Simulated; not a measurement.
# OH on Ta(110): change of the work function, part 3 of 5

Aim: the work function of Ta(110) at several coverages of OH (top site), and the dipole that each adsorbate carries.

Plane-wave DFT, PBE, built-in PAW (the session's first sound run).

So far, work function, upper face (eV): step 2 (the clean slab) 4.76; step 3 (18 atoms, coverage 0.25 ML, cell 2x2) 3.14.

**4. The covered slab, k-mesh 6×6×1, coverage 0.5 ML**

System of this step: OH/Ta(110). The cell holds 20 atoms: 16 Ta, 2 O and 2 H. Its edges and angles: a = 5.733 Å, b = 5.733 Å, c = 28.275 Å, α = 90.0°, β = 90.0°, γ = 70.5°. Vacuum lies along c.

Another coverage, to see how the dipoles act on each other as their distance changes.

The input, input.yaml:

```yaml
crystal:
  lattice:
    - [4.6810468914, -3.31, 0.0]
    - [4.6810468914, 3.31, 0.0]
    - [0.0, 0.0, 28.2749235356]
  atoms:
    - { symbol: Ta, position: [0.0, 0.0, 0.3183032481] }
    - { symbol: Ta, position: [0.25, 0.25, 0.4010806053] }
    - { symbol: Ta, position: [0.0, 0.0, 0.4840286351] }
    - { symbol: Ta, position: [0.25, 0.25, 0.5635708799] }
    - { symbol: Ta, position: [0.0, 0.5, 0.3183032481] }
    - { symbol: Ta, position: [0.25, 0.75, 0.4010806053] }
    - { symbol: Ta, position: [0.0, 0.5, 0.4840286351] }
    - { symbol: Ta, position: [0.25, 0.75, 0.5635708799] }
    - { symbol: Ta, position: [0.5, 0.0, 0.3183032481] }
    - { symbol: Ta, position: [0.75, 0.25, 0.4010806053] }
    - { symbol: Ta, position: [0.5, 0.0, 0.4840286351] }
    - { symbol: Ta, position: [0.75, 0.25, 0.5635708799] }
    - { symbol: Ta, position: [0.5, 0.5, 0.3183032481] }
    - { symbol: Ta, position: [0.75, 0.75, 0.4010806053] }
    - { symbol: Ta, position: [0.5, 0.5, 0.4840286351] }
    - { symbol: Ta, position: [0.75, 0.75, 0.5635708799] }
    - { symbol: O, position: [0.25, 0.25, 0.6470370649] }
    - { symbol: O, position: [0.75, 0.75, 0.6470370649] }
    - { symbol: H, position: [0.25, 0.25, 0.6816967519] }
    - { symbol: H, position: [0.75, 0.75, 0.6816967519] }
kpoints:
  mp_grid: { grid: [6, 6, 1] }
hamiltonian:
  xc: pbe
scf:
  occupations: { method: fermi_dirac, width: 0.1 }
  convergence: { dr2_threshold: 1.0e-08 }
efield:
  axis: 3
  dipole_correction: true
  ramp_position: 0.97
  ramp_width: 0.06
relax:
  f_tol: 0.02
  max_steps: 60
  constraints: [{ sites: [0, 1, 4, 5, 8, 9, 12, 13] }]
output:
  bader: true
  dos: { projected: true, e_range: [-8, 4] }
  write_potential: true
  write_density: true
  volumetric_format: npy
```

Started as:

```console
dft run input.yaml --threads 4 --pin off --max-ram 6144MiB --backend cpu --events-out ev --progress --plain --runs-dir out
```

Numbers of over 12 decimals in the logs are rounded to 6 here.

Output:

```text
[...]
Crystal: 20 atoms, lattice volume = 876.198 Å³
Basis set: ecut = 420 eV, 17179 PW (Γ), exchange–correlation on 80×80×384 points (8 copies of the dense FFT grid, shifted against one another)
Bands: 134, of which v1, the nominal top of the filled ones, is band 111 counted from 1 (110 counted from 0)
Symmetry: 8 space group operations
[...]
k-points: 13 of 36
[...]
SCF iter   1: F=—  HF=-160073.641909 eV  |F-HF|=—  |Δ(HF+E_count)|=         —  Δρ=1.01e-2  dr2=2.57e1  ethr=1.77e-3  p=0.124 e·Å  D=2.56e-2 V/Å  ΔV_dip=-0.72 eV  dr2_dipole=6.95e0  V_vac-E_F(+/−)=4.15/4.87 eV  ⟨swp⟩=9.1  Hψ=7855  notcnv=0  defer=1
[...]
SCF iter  10: F=-160073.086800 eV  HF=-160073.086800 eV  |F-HF|=2.50e-8  |Δ(HF+E_count)|=   3.09e-8  Δρ=3.80e-7  dr2=2.24e-9  ethr=4.50e-12  p=0.132 e·Å  D=2.72e-2 V/Å  ΔV_dip=-0.77 eV  dr2_dipole=6.90e-11  V_vac-E_F(+/−)=4.01/4.78 eV  ⟨swp⟩=12.7  Hψ=14265  notcnv=0
SCF 1 converged in 10 iterations: F = -160073.086800 eV  dr2 = 2.24e-9
[...]
relax step   1: F+E_penalty+E_count = -160073.08679976 eV  Δ(F+E_penalty+E_count) = +0.000e0 eV  max|allowed force component| = 3.819e0 eV/Å  Δτ_max = 0.0000 Å  (10 SCF iters, accepted)
[...]
SCF iter  10: F=-160075.072690 eV  HF=-160075.072690 eV  |F-HF|=7.57e-9  |Δ(HF+E_count)|=   9.99e-8  Δρ=3.45e-7  dr2=1.28e-9  ethr=4.50e-12  p=0.353 e·Å  D=7.28e-2 V/Å  ΔV_dip=-2.06 eV  dr2_dipole=5.28e-11  V_vac-E_F(+/−)=2.72/4.78 eV  ⟨swp⟩=15.5  Hψ=13599  notcnv=0
SCF 2 converged in 10 iterations: F = -160075.072690 eV  dr2 = 1.28e-9
[...]
relax step   2: F+E_penalty+E_count = -160075.07268963 eV  Δ(F+E_penalty+E_count) = -1.986e0 eV  max|allowed force component| = 2.754e0 eV/Å  Δτ_max = 0.1963 Å  (10 SCF iters, accepted)
[...]
SCF iter  11: F=-160075.371859 eV  HF=-160075.371859 eV  |F-HF|=9.02e-10  |Δ(HF+E_count)|=   3.59e-8  Δρ=3.40e-7  dr2=2.22e-9  ethr=4.50e-12  p=0.553 e·Å  D=1.14e-1 V/Å  ΔV_dip=-3.23 eV  dr2_dipole=5.51e-11  V_vac-E_F(+/−)=1.57/4.80 eV  ⟨swp⟩=19.5  Hψ=15036  notcnv=0
SCF 3 converged in 11 iterations: F = -160075.371859 eV  dr2 = 2.22e-9
[...]
relax step   3: F+E_penalty+E_count = -160075.37185925 eV  Δ(F+E_penalty+E_count) = -2.992e-1 eV  max|allowed force component| = 4.151e0 eV/Å  Δτ_max = 0.1948 Å  (11 SCF iters, accepted)
[...]
relax step   4: F+E_penalty+E_count = -160075.60277011 eV  Δ(F+E_penalty+E_count) = -2.309e-1 eV  max|allowed force component| = 4.918e-1 eV/Å  Δτ_max = 0.1008 Å  (9 SCF iters, accepted)
[...]
relax step   5: F+E_penalty+E_count = -160075.70286363 eV  Δ(F+E_penalty+E_count) = -1.001e-1 eV  max|allowed force component| = 7.494e-2 eV/Å  Δτ_max = 0.0851 Å  (9 SCF iters, accepted)
SCF iter   1: F=—  HF=-160075.703403 eV  |F-HF|=—  |Δ(HF+E_count)|=         —  Δρ=2.30e-4  dr2=1.45e-3  ethr=1.28e-5  p=0.462 e·Å  D=9.55e-2 V/Å  ΔV_dip=-2.70 eV  dr2_dipole=3.58e-5  V_vac-E_F(+/−)=2.10/4.80 eV  ⟨swp⟩=2.0  Hψ=2704  notcnv=0
[...]
SCF iter   7: F=-160075.703234 eV  HF=-160075.703234 eV  |F-HF|=5.27e-9  |Δ(HF+E_count)|=   2.60e-8  Δρ=3.94e-7  dr2=9.11e-10  ethr=4.50e-12  p=0.463 e·Å  D=9.56e-2 V/Å  ΔV_dip=-2.70 eV  dr2_dipole=8.84e-11  V_vac-E_F(+/−)=2.10/4.80 eV  ⟨swp⟩=11.7  Hψ=12610  notcnv=0
SCF 6 converged in 7 iterations: F = -160075.703234 eV  dr2 = 9.11e-10
relax step   6: F+E_penalty+E_count = -160075.70323427 eV  Δ(F+E_penalty+E_count) = -3.706e-4 eV  max|allowed force component| = 9.533e-3 eV/Å  Δτ_max = 0.0054 Å  (7 SCF iters, accepted)
[...]
WARN: The output density's exchange-correlation potential varies sharply where the density is thin. Do not read a vacuum level from v_tot or v_xc, or from such a field of the output density. On a cell that repeats whose density bears no net charge and no dipole along the vacuum's axis use v_es (v_loc + v_h of the components); under efield.dipole_correction with no amplitude use v_es + v_field, which holds any externa [...]
SCF converged after 7 iterations
Free energy (F): -160075.703234 eV
[...]
Internal energy: -160075.051825 eV  (E = F + TS)
E sigma→0 (E₀):  -160075.377530 eV
Entropy (-TS):   -0.651409 eV (-32.570 meV/atom)
Fermi energy:    4.235102 eV
Dipole field:    D = 0.095626 V/Å  (p = 0.463036 e·Å, saw-weighted, corrected)
Work function:   Φ+ = 2.0983 eV   Φ− = 4.8020 eV
[...]
--- Forces (eV/Å), atoms counted from 1 ---
  atom   1  Ta     0.00000000     0.00000000     0.36435430
  atom   2  Ta    -0.00000000     0.00000000    -0.36257036
  atom   3  Ta     0.00000000     0.00000000     0.00953328
  atom   4  Ta    -0.00000000     0.00000000    -0.00113486
  atom   5  Ta     0.00000000     0.00000000     0.40948268
  atom   6  Ta     0.00000000     0.00000000    -0.40510725
  atom   7  Ta     0.00000000     0.00000000    -0.00512055
  atom   8  Ta     0.00000000     0.00000000    -0.00835889
  atom   9  Ta     0.00000000     0.00000000     0.40948268
  atom  10  Ta     0.00000000     0.00000000    -0.40510725
  atom  11  Ta    -0.00000000    -0.00000000    -0.00512055
  atom  12  Ta     0.00000000     0.00000000    -0.00835889
  atom  13  Ta     0.00000000     0.00000000     0.36435430
  atom  14  Ta    -0.00000000     0.00000000    -0.36257036
  atom  15  Ta     0.00000000     0.00000000     0.00953328
  atom  16  Ta    -0.00000000     0.00000000    -0.00113486
  atom  17  O     -0.00000000     0.00000000    -0.00023590
  atom  18  O      0.00000000     0.00000000    -0.00023590
  atom  19  H      0.00000000     0.00000000    -0.00086753
  atom  20  H      0.00000000     0.00000000    -0.00086753
  max |Σ_I F_I| component: 5.02e-5 eV/Å
--- Band table (eV; the first three rows and the last of 13) ---
  k-point 0: bands = [... 107 lower, 4.3518, 4.3959, 4.4527, 4.5356, 4.6038, 5.0284, 5.1115, 5.3073, ... 19 higher]
  k-point 1: bands = [... 107 lower, 4.1993, 4.2554, 4.2993, 4.4675, 4.6623, 4.8616, 4.9127, 4.9908, ... 19 higher]
  k-point 2: bands = [... 107 lower, 3.8909, 3.9610, 4.1109, 4.1258, 4.1648, 4.1854, 4.3529, 4.4433, ... 19 higher]
  k-point 12: bands = [... 107 lower, 4.1268, 4.2725, 4.3214, 4.3741, 4.3949, 4.5407, 4.5704, 4.8552, ... 19 higher]
--- Relaxed structure (6 steps of the walk, 6 accepted, 0 SCFs on fresh bases) ---
  F+E_penalty+E_count = -160075.70323427 eV   max|allowed force component| = 9.533e-3 eV/Å
  atoms:
    - { symbol: Ta, position: [0.0, 0.0, 0.318303] }
    - { symbol: Ta, position: [0.25, 0.25, 0.4010806053] }
    - { symbol: Ta, position: [0, 0, 0.483091] }
    - { symbol: Ta, position: [0.25, 0.25, 0.575202] }
    - { symbol: Ta, position: [0.0, 0.5, 0.318303] }
    - { symbol: Ta, position: [0.250000, 0.75, 0.4010806053] }
    - { symbol: Ta, position: [0.0, 0.5, 0.484962] }
    - { symbol: Ta, position: [0.250000, 0.75, 0.559233] }
    - { symbol: Ta, position: [0.5, 0.0, 0.318303] }
    - { symbol: Ta, position: [0.75, 0.250000, 0.4010806053] }
    - { symbol: Ta, position: [0.5, 0.0, 0.484962] }
    - { symbol: Ta, position: [0.75, 0.250000, 0.559233] }
    - { symbol: Ta, position: [0.5, 0.5, 0.318303] }
    - { symbol: Ta, position: [0.75, 0.75, 0.4010806053] }
    - { symbol: Ta, position: [0.5, 0.5, 0.483091] }
    - { symbol: Ta, position: [0.75, 0.75, 0.575202] }
    - { symbol: O, position: [0.25, 0.25, 0.642502] }
    - { symbol: O, position: [0.75, 0.75, 0.642502] }
    - { symbol: H, position: [0.25, 0.25, 0.676454] }
    - { symbol: H, position: [0.75, 0.75, 0.676454] }
--- Bader charges: 20 sites ---
  site symbol  charge [e]  shift [e]
     0     Ta     -0.1042     0.0000
     1     Ta      0.1018     0.0000
     2     Ta      0.0135     0.0001
     3     Ta      0.5095     0.0018
     4     Ta     -0.1073     0.0000
     5     Ta      0.0982     0.0000
     6     Ta      0.1256     0.0000
     7     Ta     -0.0239     0.0001
     8     Ta     -0.1073     0.0000
     9     Ta      0.0982     0.0000
    10     Ta      0.1256     0.0000
    11     Ta     -0.0239     0.0001
    12     Ta     -0.1042     0.0000
    13     Ta      0.1018     0.0000
    14     Ta      0.0135     0.0001
    15     Ta      0.5094     0.0018
    16      O     -1.1952     0.0008
    17      O     -1.1952     0.0008
    18      H      0.5820     0.0026
    19      H      0.5820     0.0026
  estimated error of the sums over rays = 9.5e-4 e
```

The job ended after 5.4 min (4 threads of Arm Neoverse V2, shared host; peak memory 3.2 GiB).

Relaxation path:

```csv
step,energy less that of the first step (eV),largest force component (eV/Å)
1,0.0000,3.8190
2,-1.9859,2.7544
3,-2.2851,4.1506
4,-2.5160,0.4918
5,-2.6161,0.0749
6,-2.6164,0.0095
```

Forces are held to the 8 operations that the run works with; a distortion that breaks them can't arise in this run.

The atoms that moved most (Å):

```csv
atom,dx,dy,dz,length
Ta4,0.000,0.000,0.329,0.329
Ta16,0.000,0.000,0.329,0.329
H20,0.000,0.000,-0.148,0.148
H19,0.000,0.000,-0.148,0.148
O18,0.000,0.000,-0.128,0.128
O17,0.000,0.000,-0.128,0.128
Ta8,0.000,0.000,-0.123,0.123
Ta12,0.000,0.000,-0.123,0.123
```

Final coordinates:

```
Ta O H
1.0
     4.68105   -3.31000    0.00000
     4.68105    3.31000    0.00000
     0.00000    0.00000   28.27492
Ta O H
16 2 2
Direct
  0.00000 0.00000 0.31830
  0.25000 0.25000 0.40108
  0.00000 0.00000 0.48309
  0.25000 0.25000 0.57520
  0.00000 0.50000 0.31830
  0.25000 0.75000 0.40108
  0.00000 0.50000 0.48496
  0.25000 0.75000 0.55923
  0.50000 0.00000 0.31830
  0.75000 0.25000 0.40108
  0.50000 0.00000 0.48496
  0.75000 0.25000 0.55923
  0.50000 0.50000 0.31830
  0.75000 0.75000 0.40108
  0.50000 0.50000 0.48309
  0.75000 0.75000 0.57520
  0.25000 0.25000 0.64250
  0.75000 0.75000 0.64250
  0.25000 0.25000 0.67645
  0.75000 0.75000 0.67645
```

This step gave:

- energy at zero smearing: -160075.3775 eV
- work function, upper face: 2.098 eV
- work function, lower face: 4.802 eV
- dipole along the normal: 0.4630 e·Å
- step between the vacuum levels: -2.704 eV

The density of states has structure finer than the step of the table below, so its rows give means over 0.5 eV, whole bins alone (the curve runs from -8 to 1.98 eV). Peaks (eV: height): -4.75: 25.9, -1.41: 34.3, -1.32: 34.5, -1.20: 39.7, -1.05: 43.0, -0.63: 31.8, -0.45: 30.2.

The density of states by energy, zero at the Fermi level; means over each step:

energy (eV), density of states (states/eV a cell) and a bar:
```
     -7.5        0.2 
     -7.0        0.9 #
     -6.5        1.0 #
     -6.0        2.2 ##
     -5.5        2.9 ###
     -5.0        9.2 ##########
     -4.5       12.7 ##############
     -4.0       11.3 #############
     -3.5       10.4 ############
     -3.0       17.7 ####################
     -2.5       11.3 #############
     -2.0        8.3 #########
     -1.5       21.7 ########################
     -1.0       26.8 ##############################
     -0.5       25.6 #############################
      0.0       20.0 ######################
      0.5       13.7 ###############
      1.0       13.6 ###############
      1.5       12.3 ##############
```

Projected DOS per atom over height of the atomic layer and energy from the Fermi level. Layers: Ta4 Ta4 Ta4 Ta2 Ta2 O2 H2 from below.

Ten even steps from '_' (0.00 states/eV) to '@' (3.69 states/eV), each cell a mean:
```
::....::..____
......::..____
::....==::____
::....--::____
==::::--::____
++----====____
==--====--____
==++==--::____
..........____
......::..____
::::::::::____
::::::::..____
..::::....____
__........--__
______..::@@__
________..++__
______________
______________
______________
______________
______________
______________
```
Columns: height of the atomic layer (Å) from 9 to 19.1 (not evenly spaced); rows upwards: energy from the Fermi level (eV) from -7.96 to 1.95.

The relaxation took 6 steps and lowered the energy by 2.6 eV; the largest force on the free atoms ends at 0.0095 eV/Å.

The covered face has 2.10 eV, -2.67 eV against the clean one; the bare back face has moved by -0.02 eV, a measure of how thin the slab is.

**5. The covered slab, k-mesh 11×11×1, coverage 1 ML**

System of this step: OH/Ta(110). The cell holds 6 atoms: 4 Ta, 1 O and 1 H. Cell: a = 2.867 Å, b = 2.867 Å, c = 28.275 Å, α = 90.0°, β = 90.0°, γ = 70.5°. Vacuum lies along c.

Another coverage, to see how the dipoles act on each other as their distance changes.

input.yaml, the sections that differ from step 4:

```yaml
crystal:
  lattice:
    - [2.3405234457, -1.655, 0.0]
    - [2.3405234457, 1.655, 0.0]
    - [0.0, 0.0, 28.2749235356]
  atoms:
    - { symbol: Ta, position: [0.0, 0.0, 0.3183032481] }
    - { symbol: Ta, position: [0.5, 0.5, 0.4010806053] }
    - { symbol: Ta, position: [0.0, 0.0, 0.4840286351] }
    - { symbol: Ta, position: [0.5, 0.5, 0.5635708799] }
    - { symbol: O, position: [0.5, 0.5, 0.6470370649] }
    - { symbol: H, position: [0.5, 0.5, 0.6816967519] }
kpoints:
  mp_grid: { grid: [11, 11, 1] }
relax:
  f_tol: 0.02
  max_steps: 60
  constraints: [{ sites: [0, 1] }]
output:
  bader: true
  write_potential: true
  write_density: true
  volumetric_format: npy
# hamiltonian, scf, efield: as in step 4
```

Output:

```text
[...]
Crystal: 6 atoms, lattice volume = 219.050 Å³
Basis set: ecut = 420 eV, 4301 PW (Γ), exchange–correlation on 40×40×384 points (8 copies of the dense FFT grid, shifted against one another)
Bands: 36, of which v1, the nominal top of the filled ones, is band 30 counted from 1 (29 counted from 0)
Symmetry: 4 space group operations
[...]
- { symbol: O, position: [0.5, 0.5, 0.636076] }
    - { symbol: H, position: [0.5, 0.5, 0.670115] }
--- Bader charges: 6 sites ---
  site symbol  charge [e]  shift [e]
     0     Ta     -0.1054     0.0000
     1     Ta      0.0938     0.0000
     2     Ta      0.0148     0.0000
     3     Ta      0.5839     0.0021
     4      O     -1.1327     0.0001
     5      H      0.5456     0.0023
  estimated error of the sums over rays = 5.7e-4 e
[key lines of the parts left out:]
SCF converged after 6 iterations
Free energy (F): -40310.871394 eV
Fermi energy:    4.637280 eV
Dipole field:    D = 0.112482 V/Å  (p = 0.136164 e·Å, saw-weighted, corrected)
Work function:   Φ+ = 1.6117 eV   Φ− = 4.7922 eV
```

Wall time 50 s (4 threads); peak memory 0.61 GiB; 3.2 min of CPU time.

The steps of the relaxation:

```csv
step,energy less that of the first step (eV),largest force component (eV/Å)
1,0.0000,4.2802
2,-1.2174,3.2517
3,-1.2554,5.4668
4,-1.5871,0.5942
5,-1.5992,0.2070
6,-1.5996,0.0025
```

The run keeps the 4 symmetry operations that it works with, so distortions that break them were not tested.

The atoms that moved most (Å):

```csv
atom,dx,dy,dz,length
H6,0.000,0.000,-0.327,0.327
O5,0.000,0.000,-0.310,0.310
Ta4,0.000,0.000,0.169,0.169
Ta3,0.000,0.000,-0.035,0.035
```

The relaxation took 6 steps and lowered the energy by 1.6 eV; the largest force on the free atoms ends at 0.0025 eV/Å.

The covered face has 1.61 eV, -3.15 eV against the clean one; the bare back face has moved by -0.03 eV, a measure of how thin the slab is.

**6. Work function against coverage**

This step: plane-wave DFT, PBE, built-in PAW; work function against coverage.

The runs are now put side by side.

This step gave:

| Quantity | Value |
| --- | --- |
| work function of the clean face | 4.763 eV |
| largest change of the work function | -3.152 eV |

Table of work function of the covered face by coverage:

```csv
coverage (adsorbates/nm²),work function of the covered face (eV)
0.00,4.76
3.23,3.14
6.45,2.10
12.91,1.61
```

The dipole per adsorbate comes from the change of the cell's dipole. Coverage, by row:

```csv
coverage (1/nm²),coverage (ML),work function (eV),change (eV),"dipole per adsorbate, positive end outwards (debye)",mean height of the added atoms over the highest substrate atom (Å)
3.227,0.25,3.137,-1.627,1.321,2.378
6.454,0.5,2.098,-2.665,1.089,2.383
12.91,1,1.612,-3.152,0.643,2.362
```

**7. The slab at 0.25 ML, atoms frozen**

This step: plane-wave DFT, PBE, built-in PAW.

System of this step: OH/Ta(110). The cell holds 18 atoms: 16 Ta, 1 O and 1 H. Cell: a = 5.733 Å, b = 5.733 Å, c = 28.275 Å, α = 90.0°, β = 90.0°, γ = 70.5°. Vacuum lies along c.

To see where the charge goes, the covered slab, the bare substrate and the adsorbate layer are each run at the same frozen positions and on the same grid.

The input, input.yaml:

```yaml
crystal:
  lattice:
    - [4.6810468914, -3.31, 0.0]
    - [4.6810468914, 3.31, 0.0]
    - [0.0, 0.0, 28.2749235356]
  atoms:
    - { symbol: Ta, position: [0.0, 0.0, 0.3183032481] }
    - { symbol: Ta, position: [0.25, 0.25, 0.4010806053] }
    - { symbol: Ta, position: [0.0005471513, 0.0005471513, 0.483378178] }
    - { symbol: Ta, position: [0.25, 0.25, 0.5776278187] }
    - { symbol: Ta, position: [0.0, 0.5, 0.3183032481] }
    - { symbol: Ta, position: [0.25, 0.75, 0.4010806053] }
    - { symbol: Ta, position: [-0.0009818664, 0.5009818664, 0.4848162412] }
    - { symbol: Ta, position: [0.25, 0.75, 0.5615209373] }
    - { symbol: Ta, position: [0.5, 0.0, 0.3183032481] }
    - { symbol: Ta, position: [0.75, 0.25, 0.4010806053] }
    - { symbol: Ta, position: [0.5009818664, -0.0009818664, 0.4848162412] }
    - { symbol: Ta, position: [0.75, 0.25, 0.5615209373] }
    - { symbol: Ta, position: [0.5, 0.5, 0.3183032481] }
    - { symbol: Ta, position: [0.75, 0.75, 0.4010806053] }
    - { symbol: Ta, position: [0.4994528487, 0.4994528487, 0.483378178] }
    - { symbol: Ta, position: [0.75, 0.75, 0.5620820333] }
    - { symbol: O, position: [0.25, 0.25, 0.6447316752] }
    - { symbol: H, position: [0.25, 0.25, 0.6786998716] }
kpoints:
  mp_grid: { grid: [6, 6, 1] }
hamiltonian:
  xc: pbe
scf:
  occupations: { method: fermi_dirac, width: 0.1 }
  convergence: { dr2_threshold: 1.0e-08 }
efield:
  axis: 3
  dipole_correction: true
  ramp_position: 0.97
  ramp_width: 0.06
output:
  write_potential: true
  write_density: true
  volumetric_format: npy
```

Output:

```text
[...]
Crystal: 18 atoms, lattice volume = 876.198 Å³
Basis set: ecut = 420 eV, 17179 PW (Γ)
Bands: 129, of which v1, the nominal top of the filled ones, is band 108 counted from 1 (107 counted from 0)
Symmetry: 4 space group operations
[...]
k-points: 13 of 36
[...]
SCF iter   1: F=—  HF=-159491.495409 eV  |F-HF|=—  |Δ(HF+E_count)|=         —  Δρ=5.01e-3  dr2=3.53e0  ethr=1.77e-3  p=0.229 e·Å  D=4.73e-2 V/Å  ΔV_dip=-1.34 eV  dr2_dipole=2.60e-1  V_vac-E_F(+/−)=3.64/4.98 eV  ⟨swp⟩=9.8  Hψ=7811  notcnv=0
[...]
SCF iter  10: F=-159491.364383 eV  HF=-159491.364383 eV  |F-HF|=3.78e-10  |Δ(HF+E_count)|=   1.20e-8  Δρ=3.46e-7  dr2=1.88e-9  ethr=4.65e-12  p=0.284 e·Å  D=5.87e-2 V/Å  ΔV_dip=-1.66 eV  dr2_dipole=1.45e-10  V_vac-E_F(+/−)=3.14/4.80 eV  ⟨swp⟩=3.2  Hψ=3239  notcnv=0
SCF 1 converged in 10 iterations: F = -159491.364383 eV  dr2 = 1.88e-9
[...]
SCF converged after 10 iterations
Free energy (F): -159491.364383 eV
[...]
Internal energy: -159490.630395 eV  (E = F + TS)
E sigma→0 (E₀):  -159490.997389 eV
Entropy (-TS):   -0.733988 eV (-40.777 meV/atom)
Fermi energy:    3.764052 eV
Dipole field:    D = 0.058707 V/Å  (p = 0.284268 e·Å, saw-weighted, corrected)
Work function:   Φ+ = 3.1372 eV   Φ− = 4.7971 eV
[...]
--- Band table (eV; the first three rows and the last of 13) ---
  k-point 0: bands = [... 104 lower, 3.9695, 4.0484, 4.1442, 4.1559, 4.4181, 4.6390, 4.7965, 4.9186, ... 17 higher]
  k-point 1: bands = [... 104 lower, 3.7656, 3.8699, 3.9713, 4.1197, 4.3235, 4.4307, 4.5080, 4.5366, ... 17 higher]
  k-point 2: bands = [... 104 lower, 3.4633, 3.5124, 3.6355, 3.6787, 3.7341, 3.7707, 3.8505, 3.9250, ... 17 higher]
  k-point 12: bands = [... 104 lower, 3.8084, 3.8775, 3.8780, 3.9357, 3.9561, 4.0861, 4.0935, 4.0951, ... 17 higher]
```

It took 55 s on 4 threads; peak memory 3 GiB.

This step gave:

- energy at zero smearing: -159490.9974 eV
- work function, upper face: 3.137 eV
- work function, lower face: 4.797 eV
- dipole along the normal: 0.2843 e·Å
- step between the vacuum levels: -1.660 eV

The work function of the upper face is 3.14 eV.

[end of part 3 of 5]

[Logs are printed without paths, hosts, clocks, repeated set-up lines and the standing remarks that a program may print on its own settings, such as how far it seeks lower states.]

[Hosts, paths, dates, database ids (printed as entryN), source tags and the programs' standing remarks are cut or masked in the printed files.]

[Maps of the electrostatic potential energy from the program leave out the sawtooth potential of an applied field or a dipole correction, so their vacuum need not be flat; planar profiles and work functions include it.]
